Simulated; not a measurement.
DFT, PBE, plane waves, the program's default PAW files, spin-polarised: bcc Fe, atoms displaced (Fe16), 16 atoms, spin-polarised from a ferromagnetic start (3 μB on Fe). Basis and mesh were picked for this test and aren't claimed converged.

Input for the program:
```yaml
crystal:
  lattice:
    - [5.732, 0.0, 0.0]
    - [0.0, 5.732, 0.0]
    - [0.0, 0.0, 5.732]
  atoms:
    - { symbol: Fe, position: [0.00518, 0.999236, 0.01097], spin: 3.0 }
    - { symbol: Fe, position: [0.245854, 0.261433, 0.239671], spin: 3.0 }
    - { symbol: Fe, position: [0.997836, 0.010976, 0.49725], spin: 3.0 }
    - { symbol: Fe, position: [0.249156, 0.251393, 0.735989], spin: 3.0 }
    - { symbol: Fe, position: [0.001201, 0.509212, 0.998498], spin: 3.0 }
    - { symbol: Fe, position: [0.258291, 0.742092, 0.238237], spin: 3.0 }
    - { symbol: Fe, position: [0.000103, 0.512625, 0.496725], spin: 3.0 }
    - { symbol: Fe, position: [0.250808, 0.750513, 0.741639], spin: 3.0 }
    - { symbol: Fe, position: [0.496482, 0.991397, 0.005213], spin: 3.0 }
    - { symbol: Fe, position: [0.754231, 0.256027, 0.25201], spin: 3.0 }
    - { symbol: Fe, position: [0.513294, 0.008118, 0.493176], spin: 3.0 }
    - { symbol: Fe, position: [0.749553, 0.240831, 0.752861], spin: 3.0 }
    - { symbol: Fe, position: [0.497604, 0.505754, 0.008541], spin: 3.0 }
    - { symbol: Fe, position: [0.751603, 0.756724, 0.257348], spin: 3.0 }
    - { symbol: Fe, position: [0.494136, 0.490949, 0.501858], spin: 3.0 }
    - { symbol: Fe, position: [0.750879, 0.755684, 0.764074], spin: 3.0 }
kpoints:
  mp_grid: { grid: [4, 4, 4] }
hamiltonian:
  xc: pbe
  pseudopotentials: { kind: paw }
scf:
  occupations: { method: fermi_dirac, width: 0.1 }
  eigensolver: { mixed_precision: true }
output:
  forces: true
magnetization:
  spin_polarized: true
```

```bash
OMP_NUM_THREADS=32 DFT_TIMINGS=1 dft run --backend cuda --devices 1 --threads 32 --max-ram 600GiB --events-out run.ndjson --runs-dir run.runs --progress --plain run.yaml
```

The program reports k-points after symmetry: 36, bands at the start: 183, electrons: 256, plane waves at Γ: 3743, cutoff (eV): 420, FFT grid: 40×40×40, symmetry operations: 1.

Machine: one whole node with four NVIDIA GB200 cards and two Grace (Neoverse V2) sockets of 72 cores, of which 136 in all may be used; each card has its host threads on the socket beside it.

On 1 card, 32 host threads this takes 9.3 s. Times are medians of repeated runs, from launch to exit, start-up of the cards included. No other job ran on the node; its own services took about 4 cores, and under one core (or 1.5 %) of those that a run was pinned to. Processes are pinned to neighbouring cores unless said otherwise. The times hold for this build (release build for Arm (Neoverse V2), with CUDA, one process with threads). Scratch files lie in a memory file system.

Problem. Speed this job up; the result has to stay within 1.0 meV/atom in energy, 10 meV/Å in forces (largest component), 0.020 μB/atom in magnetization, 0.020 μB/atom in absolute magnetization. Keep to the same cards.

Solution. One answer among several that fit: going from scf.eigensolver.mixed_precision = true, scf.eigensolver.real_solve = not set to scf.eigensolver.mixed_precision = false (default), scf.eigensolver.real_solve = false, one of the fastest of the measured ones that keep the result.

```diff
-  eigensolver: { mixed_precision: true }
+  eigensolver: { real_solve: false }
```

Time: 9.3 s to 4.5 s (2.1× as fast). The largest move is in band solves (diag): 5.4 s to 1.0 s. The band solves carry the change: the iterations make 596154 against 328081 applications of H to a band, at 0.0091 against 0.0031 ms of diag time each. As resolved by the program: eigensolver slots 32 against 24, band solver davidson against band_cg. These two results differ by: energy under 0.001 meV/atom, forces (largest component) 0.055 meV/Å, magnetization under 0.001 μB/atom, absolute magnetization under 0.001 μB/atom. Others tried: scf.eigensolver.real_solve = not set, scf.eigensolver.mixed_precision = false (default) (4.7 s); scf.eigensolver.real_solve = not set, scf.eigensolver.kind = davidson, scf.eigensolver.mixed_precision = false (default) (6.8 s); scf.eigensolver.real_solve = not set, scf.eigensolver.kind = davidson, scf.eigensolver.mixed_precision = true (9.3 s).
